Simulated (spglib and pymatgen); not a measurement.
# Er5Zr3(Ni4As3)4 in P-62m

Space group P-62m (No. 189); a = b = 12.7504 Å, c = 3.9110 Å, α = β = 90.00°, γ = 120.00°

```csv
atom,site,symmetry,x,y,z
Er,3g,m2m,0.1835,0.1835,0.5000
Er,2c,-6..,0.3333,0.6667,0.0000
Zr,3f,m2m,0.0000,0.4376,0.0000
Ni,6k,m..,0.1213,0.6387,0.5000
Ni,3g,m2m,0.7244,0.7244,0.5000
Ni,6j,m..,0.1831,0.3758,0.0000
Ni,1a,-62m,0.0000,0.0000,0.0000
As,3f,m2m,0.0000,0.1776,0.0000
As,3f,m2m,0.0000,0.6455,0.0000
As,6k,m..,0.1726,0.4799,0.5000
```

Expand the sites to the full conventional cell.

36 atoms, in fractional coordinates:

| atom | x | y | z |
|---|---|---|---|
| Er | 0.0000 | 0.8165 | 0.5000 |
| Er | 0.1835 | 0.1835 | 0.5000 |
| Er | 0.8165 | 0.0000 | 0.5000 |
| Er | 0.3333 | 0.6667 | 0.0000 |
| Er | 0.6667 | 0.3333 | 0.0000 |
| Zr | 0.0000 | 0.4376 | 0.0000 |
| Zr | 0.4376 | 0.0000 | 0.0000 |
| Zr | 0.5624 | 0.5624 | 0.0000 |
| Ni | 0.1213 | 0.6387 | 0.5000 |
| Ni | 0.3613 | 0.4826 | 0.5000 |
| Ni | 0.4826 | 0.3613 | 0.5000 |
| Ni | 0.5174 | 0.8787 | 0.5000 |
| Ni | 0.6387 | 0.1213 | 0.5000 |
| Ni | 0.8787 | 0.5174 | 0.5000 |
| Ni | 0.0000 | 0.2756 | 0.5000 |
| Ni | 0.2756 | 0.0000 | 0.5000 |
| Ni | 0.7244 | 0.7244 | 0.5000 |
| Ni | 0.1831 | 0.3758 | 0.0000 |
| Ni | 0.1927 | 0.8169 | 0.0000 |
| Ni | 0.3758 | 0.1831 | 0.0000 |
| Ni | 0.6242 | 0.8073 | 0.0000 |
| Ni | 0.8073 | 0.6242 | 0.0000 |
| Ni | 0.8169 | 0.1927 | 0.0000 |
| Ni | 0.0000 | 0.0000 | 0.0000 |
| As | 0.0000 | 0.1776 | 0.0000 |
| As | 0.1776 | 0.0000 | 0.0000 |
| As | 0.8224 | 0.8224 | 0.0000 |
| As | 0.0000 | 0.6455 | 0.0000 |
| As | 0.3545 | 0.3545 | 0.0000 |
| As | 0.6455 | 0.0000 | 0.0000 |
| As | 0.1726 | 0.4799 | 0.5000 |
| As | 0.3073 | 0.8274 | 0.5000 |
| As | 0.4799 | 0.1726 | 0.5000 |
| As | 0.5201 | 0.6927 | 0.5000 |
| As | 0.6927 | 0.5201 | 0.5000 |
| As | 0.8274 | 0.3073 | 0.5000 |

Structure: Materials Project mp-569804, relaxed with DFT. Worked out with spglib and pymatgen to 0.01 Å.
